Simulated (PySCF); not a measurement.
Gas-phase reaction: 4 Al(CH3)3 + Al2H6 = 6 AlH(CH3)2

Energies from PySCF, thermal terms from the rigid-rotor harmonic-oscillator model, ideal gas at 1 bar. † marks an energy on the PBE0/def2-TZVP geometry and frequencies; other levels use their own. 6-31G* has spherical d functions here. All species are closed-shell singlets. B3LYP is the form with VWN-RPA correlation. Methyl groups turn as free rotors in Al(CH3)3, AlH(CH3)2. Al2H6, AlH(CH3)2: computed as isolated molecules; such fragments, hydroxides, amides, oligomers or adducts are transient or little studied in the gas. The harmonic model lacks anharmonicity and excited electronic states, which grow with temperature; levels with a mode under 35 cm⁻¹ are left out.

ΔH° and ΔS° at 298 K: B3LYP/6-31G* 114 kJ, 200 J/K; B3LYP/def2-TZVP† 120 kJ, 199 J/K; BLYP/def2-TZVP† 111 kJ, 199 J/K; HF/6-31G* 91 kJ, 201 J/K.

### Question
With the heat capacities included, give log10 K (1 bar) at 500, 600, 1000, 1400, 2500 K from B3LYP/6-31G*, B3LYP/def2-TZVP†, BLYP/def2-TZVP†, HF/6-31G*.

### Answer
| T (K) | B3LYP/6-31G* | B3LYP/def2-TZVP† | BLYP/def2-TZVP† | HF/6-31G* |
|---|---|---|---|---|
| 500 | -1.5 | -2.2 | -1.3 | 1.0 |
| 600 | 0.5 | -0.1 | 0.6 | 2.5 |
| 1000 | 4.3 | 3.9 | 4.3 | 5.5 |
| 1400 | 5.8 | 5.6 | 5.9 | 6.7 |
| 2500 | 7.3 | 7.2 | 7.4 | 7.9 |
